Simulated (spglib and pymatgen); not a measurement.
Simulated powder pattern, Cu Kα, λ = 1.54184 Å (kinematic, ideal powder, no thermal factors, no anomalous dispersion; the 14 strongest lines at most, above 1 %, up to 2θ = 90°):

```json
[
 {"2θ (°)": "29.23", "I/Imax (%)": "27"},
 {"2θ (°)": "32.95", "I/Imax (%)": "48"},
 {"2θ (°)": "35.02", "I/Imax (%)": "100"},
 {"2θ (°)": "38.23", "I/Imax (%)": "32"},
 {"2θ (°)": "40.06", "I/Imax (%)": "5.4"},
 {"2θ (°)": "52.81", "I/Imax (%)": "8.4"},
 {"2θ (°)": "56.57", "I/Imax (%)": "10"},
 {"2θ (°)": "58.85", "I/Imax (%)": "45"},
 {"2θ (°)": "60.18", "I/Imax (%)": "14"},
 {"2θ (°)": "70.35", "I/Imax (%)": "16"},
 {"2θ (°)": "72.37", "I/Imax (%)": "7.5"},
 {"2θ (°)": "73.58", "I/Imax (%)": "9.2"},
 {"2θ (°)": "88.01", "I/Imax (%)": "9.0"},
 {"2θ (°)": "89.17", "I/Imax (%)": "13"}
]
```

Task: To which candidate does the pattern belong?
A. Tm4CdPd, F-43m (No. 216), a = b = c = 13.4332 Å, α = β = γ = 90.00°
B. Tb4CdPd, F-43m (No. 216), a = b = c = 13.7051 Å, α = β = γ = 90.00°
C. Lu4CdPd, F-43m (No. 216), a = b = c = 13.3158 Å, α = β = γ = 90.00°
D. Lu4Ga12Pd, Im-3m (No. 229), a = b = c = 8.4536 Å, α = β = γ = 90.00°

Result: C, Lu4CdPd, F-43m (No. 216), a = b = c = 13.3158 Å, α = β = γ = 90.00°

Other candidates: Tm4CdPd, DFT-relaxed, Materials Project mp-1208067; Lu4Ga12Pd, DFT-relaxed, Materials Project mp-1190231; Tb4CdPd, DFT-relaxed, Materials Project mp-1208476.

Structure: Materials Project mp-1210768, relaxed with DFT. (spglib and pymatgen; tolerance 0.01 Å.)
